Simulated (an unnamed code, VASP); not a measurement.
# SnTe in two plane-wave programs

One calculation is typed for both programs; each brings its own data sets. How far apart do they land? The cell is taken from a series of runs on this material, whose earlier steps may have relaxed, scaled, displaced or heated it; both programs get it as it stands.

Calculated with the unnamed code; plane waves, with VASP 6.6.1 beside it; LDA.

## 1. The structure

It takes space group Fm-3m (No. 225, cubic). The conventional cell has a = 6.237 Å, b = 6.237 Å, c = 6.237 Å, α = 90.00°, β = 90.00°, γ = 90.00°. Nearest to Sn lie 6 Te at 3.12 Å. Nearest to Te lie 6 Sn at 3.12 Å. Farther neighbours and most contacts between anions are not listed.

## 2. VASP: relaxation of cell and atoms, LDA

The relaxed volume is the usual yardstick between codes: in a stiff, nearly cubic crystal its relative difference is about their pressure difference at one cell divided by the bulk modulus.

Lines of VASP's logs that name or quote its potential files are left out.

INCAR

```
SYSTEM = SnTe
PREC = Accurate
ENCUT = 500
EDIFF = 1E-07
NELM = 120
ISMEAR = 0
SIGMA = 0.02
LREAL = .FALSE.
ALGO = Normal
GGA = CA
NBANDS = 49
LORBIT = 11
LWAVE = .FALSE.
LCHARG = .FALSE.
ISIF = 3
IBRION = 2
NSW = 80
EDIFFG = -0.005
LASPH = .TRUE.
GGA_COMPAT = .FALSE.
NELMIN = 4
EFERMI = MIDGAP
KPAR = 2
```

POSCAR

```
SnTe
1.0
    6.2373000000      0.0000000000      0.0000000000
    0.0000000000      6.2373000000      0.0000000000
    0.0000000000      0.0000000000      6.2373000000
Sn Te
4 4
Direct
    0.0000000000      0.0000000000      0.0000000000
    0.5000000000      0.5000000000      0.0000000000
    0.5000000000      0.0000000000      0.5000000000
    0.0000000000      0.5000000000      0.5000000000
    0.5000000000      0.5000000000      0.5000000000
    0.0000000000      0.0000000000      0.5000000000
    0.0000000000      0.5000000000      0.0000000000
    0.5000000000      0.0000000000      0.0000000000
```

KPOINTS

```
Automatic mesh
0
Gamma
6 6 6
0 0 0
```

Potentials, in the order of the species: Sn_d and Te (LDA family, release 64).

Command:

```sh
mpirun -np 2 vasp_std
```

Numbers of over 12 decimals in the logs are rounded to 6 here.

Log:

```text
[banner, memory and clock lines left out]
running    2 mpi-ranks, on    1 nodes
 distrk:  each k-point on    1 cores,    2 groups
 distr:  one band on    1 cores,    1 groups

 POSCAR found type information on POSCAR SnTe
 POSCAR found :  2 types and       8 ions
 LDA part: xc-table for (Slater(with rela. corr.)+CA(PZ))
 , standard interpolation
 POSCAR, INCAR and KPOINTS ok, starting setup
 FFT: planning ... GRIDC
 FFT: planning ... GRID_SOFT
 FFT: planning ... GRID
 WAVECAR not read
 entering main loop
       N       E                     dE             d eps       ncg     rms          rms(c)
DAV:   1     0.798823287749E+03    0.79882E+03   -0.34667E+04  2024   0.192E+03
DAV:   2     0.948804387838E+02   -0.70394E+03   -0.68518E+03  1960   0.539E+02
DAV:   3    -0.268078972165E+02   -0.12169E+03   -0.11577E+03  2254   0.190E+02
DAV:   4    -0.352103906542E+02   -0.84025E+01   -0.81966E+01  2330   0.493E+01
DAV:   5    -0.355519327249E+02   -0.34154E+00   -0.34016E+00  2794   0.103E+01    0.993E+00
DAV:   6    -0.353475502826E+02    0.20438E+00   -0.42111E-01  2525   0.343E+00    0.660E+00
DAV:   7    -0.353359233999E+02    0.11627E-01   -0.24106E-01  2419   0.181E+00    0.595E-01
DAV:   8    -0.353262277519E+02    0.96956E-02   -0.49165E-02  2320   0.116E+00    0.630E-01
DAV:   9    -0.353269624198E+02   -0.73467E-03   -0.39303E-03  2439   0.311E-01    0.393E-01
DAV:  10    -0.353265818991E+02    0.38052E-03   -0.10949E-03  2529   0.200E-01    0.128E-01
DAV:  11    -0.353265959622E+02   -0.14063E-04   -0.11926E-04  2351   0.405E-02    0.131E-01
DAV:  12    -0.353265948899E+02    0.10722E-05   -0.71636E-06  2776   0.157E-02    0.283E-02
DAV:  13    -0.353265941255E+02    0.76445E-06   -0.34275E-06  2471   0.866E-03    0.251E-03
DAV:  14    -0.353265941650E+02   -0.39552E-07   -0.34992E-07  1851   0.222E-03
   1 F= -.35326594E+02 E0= -.35326594E+02  d E =-.353266E+02
 curvature:   0.00 expect dE= 0.000E+00 dE for cont linesearch  0.000E+00
 trial: gam= 0.00000 g(F)=  0.781E-59 g(S)=  0.140E-03 ort = 0.000E+00 (trialstep = 0.100E+01)
 search vector abs. value=  0.140E-03
 bond charge predicted
       N       E                     dE             d eps       ncg     rms          rms(c)
DAV:   1    -0.353283517536E+02   -0.17576E-02   -0.39531E-02  2486   0.189E+00    0.251E-01
DAV:   2    -0.353269898596E+02    0.13619E-02   -0.25079E-03  2411   0.493E-01    0.102E-01
DAV:   3    -0.353266728899E+02    0.31697E-03   -0.79107E-04  2530   0.251E-01    0.264E-02
DAV:   4    -0.353266529873E+02    0.19903E-04   -0.36590E-05  2618   0.390E-02    0.197E-02
DAV:   5    -0.353266482809E+02    0.47064E-05   -0.36193E-06  2639   0.119E-02    0.662E-03
DAV:   6    -0.353266478432E+02    0.43767E-06   -0.13803E-06  2169   0.118E-02    0.137E-03
DAV:   7    -0.353266478296E+02    0.13593E-07   -0.48286E-08  1133   0.189E-03
   2 F= -.35326648E+02 E0= -.35326648E+02  d E =-.536646E-04
 trial-energy change:   -0.000054  1 .order   -0.000046   -0.000140    0.000047
 step:   0.7860(harm=  0.7472)  dis= 0.00000  next Energy=   -35.326653 (dE=-0.587E-04)
 reached required accuracy - stopping structural energy minimisation
```

OUTCAR, selected parts (step 2):

```text
ion  position               nearest neighbor table
   1  0.000  0.000  0.000-   6 3.12   7 3.12   8 3.12   6 3.12   7 3.12   8 3.12
   2  0.500  0.500  0.000-   5 3.12   7 3.12   8 3.12   5 3.12   8 3.12   7 3.12
   3  0.500  0.000  0.500-   5 3.12   6 3.12   8 3.12   8 3.12   5 3.12   6 3.12
   4  0.000  0.500  0.500-   5 3.12   6 3.12   7 3.12   7 3.12   6 3.12   5 3.12
   5  0.500  0.500  0.500-   2 3.12   3 3.12   4 3.12   2 3.12   3 3.12   4 3.12
   6  0.000  0.000  0.500-   1 3.12   3 3.12   4 3.12   1 3.12   4 3.12   3 3.12
   7  0.000  0.500  0.000-   1 3.12   2 3.12   4 3.12   4 3.12   1 3.12   2 3.12
   8  0.500  0.000  0.000-   1 3.12   2 3.12   3 3.12   3 3.12   2 3.12   1 3.12

  LATTYP: Found a simple cubic cell.
 ALAT       =     6.2373000000

 Subroutine GETGRP returns: Found 48 space group operations
 (whereof 48 operations were pure point group operations)

The static configuration has the point symmetry O_h .

 Found     20 irreducible k-points:

   k-points           NKPTS =     20   k-points in BZ     NKDIM =     20   number of bands    NBANDS=     49

   dimension x,y,z NGX =    48 NGY =   48 NGZ =   48
   dimension x,y,z NGXF=    96 NGYF=   96 NGZF=   96

   ENCUT  =  500.0 eV  36.75 Ry    6.06 a.u.  11.37 11.37 11.37*2*pi/ulx,y,z

   NELECT =      80.0000    total number of electrons

 k-points in reciprocal lattice and weights: Automatic mesh
   0.00000000  0.00000000  0.00000000       0.005
   0.16666667  0.00000000  0.00000000       0.028
   0.33333333  0.00000000  0.00000000       0.028
   0.50000000  0.00000000  0.00000000       0.014
   0.16666667  0.16666667  0.00000000       0.056
   0.33333333  0.16666667  0.00000000       0.111
   0.50000000  0.16666667  0.00000000       0.056
   0.33333333  0.33333333  0.00000000       0.056
   0.50000000  0.33333333  0.00000000       0.056
[...]
0.50000000  0.50000000  0.33333333       0.028
   0.50000000  0.50000000  0.50000000       0.005

 average (electrostatic) potential at core
       1-100.0665       2-100.0665       3-100.0665       4-100.0665       5 -88.4092
       6 -88.4092       7 -88.4092       8 -88.4092

 E-fermi :   7.1446

 k-point     1 :       0.0000    0.0000    0.0000
  band No.  band energies     occupation
    ...
     36       3.2428      2.00000
     37       3.2428      2.00000
     38       4.9106      2.00000
     39       4.9106      2.00000
     40       4.9106      2.00000
     41       9.1709      0.00000
     42       9.1709      0.00000
     43       9.1709      0.00000
     44      10.4586      0.00000
     45      10.4586      0.00000
    ...

 k-point     2 :       0.1667    0.0000    0.0000
  band No.  band energies     occupation
    ...
     36       3.8504      2.00000
     37       3.8504      2.00000
     38       4.7605      2.00000
     39       4.7605      2.00000
     40       5.5531      2.00000
     41       9.2650      0.00000
     42       9.3192      0.00000
     43       9.5359      0.00000
     44       9.5359      0.00000
     45      10.4778      0.00000
    ...

 k-point     3 :       0.3333    0.0000    0.0000
  band No.  band energies     occupation
    ...
     36       4.3910      2.00000
     37       4.3910      2.00000
     38       5.1742      2.00000
     39       5.1742      2.00000
     40       6.3547      2.00000
     41       7.9916      0.00000
     42       9.2311      0.00000
     43       9.2311      0.00000
     44       9.5463      0.00000
     45      10.4866      0.00000
    ...

  Total       -0.0297965     -0.0297965     -0.0297965      0.0000000     -0.0000000      0.0000000
  in kB       -0.1964239     -0.1964239     -0.1964239      0.0000000     -0.0000000      0.0000000
  external PRESSURE =      -0.1964239 kB  Pullay stress =       0.0000000 kB

  energy-cutoff  :      500.00
  volume of cell :      243.04
      direct lattice vectors                 reciprocal lattice vectors
     6.240613087 -0.000000000  0.000000000     0.160240666  0.000000000  0.000000000
    -0.000000000  6.240613087  0.000000000     0.000000000  0.160240666  0.000000000
    -0.000000000 -0.000000000  6.240613087    -0.000000000 -0.000000000  0.160240666

 POSITION                                       TOTAL-FORCE (eV/Angst)
 -----------------------------------------------------------------------------------
     -0.00000     -0.00000      6.24061        -0.000000      0.000000      0.000000
      3.12031      3.12031      0.00000        -0.000000      0.000000      0.000000
      3.12031      6.24061      3.12031        -0.000000     -0.000000     -0.000000
      6.24061      3.12031      3.12031         0.000000      0.000000     -0.000000
      3.12031      3.12031      3.12031         0.000000      0.000000      0.000000
     -0.00000      6.24061      3.12031         0.000000      0.000000     -0.000000
     -0.00000      3.12031      6.24061         0.000000     -0.000000     -0.000000
      3.12031      6.24061      0.00000         0.000000     -0.000000      0.000000
 -----------------------------------------------------------------------------------
    total drift:                                0.000000     -0.000000     -0.000000

  FREE ENERGIE OF THE ION-ELECTRON SYSTEM (eV)
  ---------------------------------------------------
  free  energy   TOTEN  =       -35.3266478296 eV

  energy  without entropy=      -35.3266478296  energy(sigma->0) =      -35.32664783

 reached required accuracy - stopping structural energy minimisation

 total charge
# of ion       s       p       d       tot
------------------------------------------
    1        1.372   0.778   9.987  12.137
    2        1.372   0.778   9.987  12.137
    3        1.372   0.778   9.987  12.137
    4        1.372   0.778   9.987  12.137
    5        1.391   1.975   0.034   3.401
    6        1.391   1.975   0.034   3.401
    7        1.391   1.975   0.034   3.401
    8        1.391   1.975   0.034   3.401
--------------------------------------------------
tot         11.055  11.009  40.087  62.151

[... 3 further parts left out ...]
```

(Continued in part 2 of 2.)

[Lines on the potential files, build, host, timing and source positions are cut from VASP's logs without a mark.]

[Logs are printed without paths, hosts, clocks, repeated set-up lines and the standing remarks that a program may print on its own settings, such as how far it seeks lower states.]

[Hosts, paths, dates, database ids (printed as entryN), source tags and the programs' standing remarks are cut or masked in the printed files.]

[VASP runs that did not converge can be left out without a line of their own.]
